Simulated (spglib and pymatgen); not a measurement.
Simulated powder pattern, Cu Kα1, λ = 1.54056 Å (kinematic, ideal powder, no thermal factors, no anomalous dispersion; the 14 strongest lines at most, above 1 %, up to 2θ = 90°):

| 2θ (°) | I/Imax (%) |
|---|---|
| 12.61 | 68 |
| 24.73 | 59 |
| 24.83 | 64 |
| 25.09 | 59 |
| 25.39 | 83 |
| 27.62 | 48 |
| 29.11 | 68 |
| 29.13 | 74 |
| 30.92 | 100 |
| 30.95 | 58 |
| 31.08 | 58 |
| 31.29 | 52 |
| 31.29 | 53 |
| 33.37 | 50 |

Q: Pick the candidate that matches the pattern.
A. CsHg2, Imma (No. 74), a = 5.5247 Å, b = 8.8705 Å, c = 9.5412 Å, α = β = γ = 90.00°
B. CsHg, P-1 (No. 2), a = 7.2590 Å, b = 7.6018 Å, c = 7.6903 Å, α = 107.81°, β = 103.63°, γ = 91.73°
C. HgTe, F-43m (No. 216), a = b = c = 6.5800 Å, α = β = γ = 90.00°
D. CsBr, Pm-3m (No. 221), a = b = c = 4.3256 Å, α = β = γ = 90.00°

A: B, CsHg, P-1 (No. 2), a = 7.2590 Å, b = 7.6018 Å, c = 7.6903 Å, α = 107.81°, β = 103.63°, γ = 91.73°

Other candidates: HgTe, DFT-relaxed, Materials Project mp-2730; CsBr, DFT-relaxed, Materials Project mp-22906; CsHg2, DFT-relaxed, Materials Project mp-574379.

Coordinates from mp-1080797 of the Materials Project (computed, not measured). (spglib and pymatgen; tolerance 0.01 Å.)
